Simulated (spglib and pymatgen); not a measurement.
# LiAsH$_{2}$O$_{4}$: a form to analyse

LiAsH$_{2}$O$_{4}$: orthorhombic, a = 6.5903 Å, b = 7.8457 Å, c = 7.3632 Å, α = 90.00°, β = 90.00°, γ = 90.00°.

Q: Give the spacings of the planes (-1 -1 2) and (311) and the angle between them.

A: d(-1 -1 2) = 2.974 Å, d(311) = 2.033 Å, angle between normals 107.0°; both lie in the zone [-3 7 2].

Q: Compute d for (1 -1 1) and (3 3 -1) and their interplanar angle.

A: d(1 -1 1) = 4.163 Å, d(3 3 -1) = 1.640 Å, angle between normals 89.3°; both lie in the zone [-1 2 3].

Q: Give the spacings of the planes (-1 0 3) and (3 3 -2) and the angle between them.

A: d(-1 0 3) = 2.300 Å, d(3 3 -2) = 1.530 Å, angle between normals 129.2°; both lie in the zone [-9 7 -3].

Structure: Materials Project mp-23894, relaxed with DFT. (spglib and pymatgen; tolerance 0.01 Å.)
